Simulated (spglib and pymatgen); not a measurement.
Total pair distribution g(r) of the ideal crystal, all pairs weighted alike, broadened by a Gaussian of σ = 0.08 Å:

```
r (Å) | g(r)
      2.6 |  0.00
      2.7 |  0.01
      2.8 | # 0.20
      2.9 | ###### 1.41
      3.0 | ########## 2.19
      3.1 | ####### 1.51
      3.2 | ########### 2.49
      3.3 | ####################### 5.06
      3.4 | ############################## 6.73
      3.5 | ########## 2.23
      3.6 | # 0.16
      3.7 |  0.00
      3.8 |  0.00
      3.9 |  0.00
      4.0 |  0.00
      4.1 |  0.01
      4.2 | # 0.19
      4.3 | ###### 1.32
      4.4 | ######### 1.94
      4.5 | ### 0.60
      4.6 |  0.04
      4.7 |  0.00
      4.8 |  0.00
      4.9 |  0.01
      5.0 | # 0.31
      5.1 | ####### 1.68
      5.2 | ######### 1.93
      5.3 | ## 0.47
      5.4 |  0.04
      5.5 | ## 0.37
      5.6 | ######### 1.91
      5.7 | ######### 2.11
      5.8 | ### 0.57
      5.9 | ### 0.75
      6.0 | ############ 2.76
```

Question: To which candidate does the pair distribution belong?
A. CeAs, Fm-3m (No. 225), a = b = c = 6.0861 Å, α = β = γ = 90.00°
B. CeCd2, P6/mmm (No. 191), a = b = 5.1615 Å, c = 3.2066 Å, α = β = 90.00°, γ = 120.00°
C. CeCd3, Fm-3m (No. 225), a = b = c = 7.3038 Å, α = β = γ = 90.00°
D. CdO, Fm-3m (No. 225), a = b = c = 4.7220 Å, α = β = γ = 90.00°

Answer: B, CeCd2, P6/mmm (No. 191), a = b = 5.1615 Å, c = 3.2066 Å, α = β = 90.00°, γ = 120.00°

Other candidates: CeCd3, DFT-relaxed, Materials Project mp-2863; CeAs, DFT-relaxed, Materials Project mp-2748; CdO, DFT-relaxed, Materials Project mp-1132.

Structure: Materials Project mp-866189, relaxed with DFT. Worked out with spglib and pymatgen to 0.01 Å.
